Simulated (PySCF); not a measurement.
Gas-phase reaction: 2 CHClF₂ + 2 C₃H₆ (propylene) → 2 CH₂CF₂ + 2 Cl + C₄H₁₀ (n-butane)

Method: PySCF energies plus ideal-gas RRHO corrections (1 bar). † marks an energy on the PBE0/def2-TZVP geometry and frequencies. Open shells (unrestricted): Cl (multiplicity 2); the rest are closed-shell singlets. Spin-orbit splitting is ignored; it lowers the true energy and changes the entropy of Cl. B3LYP is the form with VWN-RPA correlation.

HF/def2-TZVP† gives ΔH°(298 K) = 193 kJ.

Question: What do PBE/def2-TZVP†, B3LYP/def2-TZVP†, ωB97X-V/def2-TZVP† give?

Answer: PBE/def2-TZVP†: 360 kJ; B3LYP/def2-TZVP†: 324 kJ; ωB97X-V/def2-TZVP†: 342 kJ. For scale, ΔH°(298 K) is 193 kJ at this level, 347 kJ at ωB97M-V/def2-TZVP†, and runs from 159 to 425 kJ over the 18 levels computed.
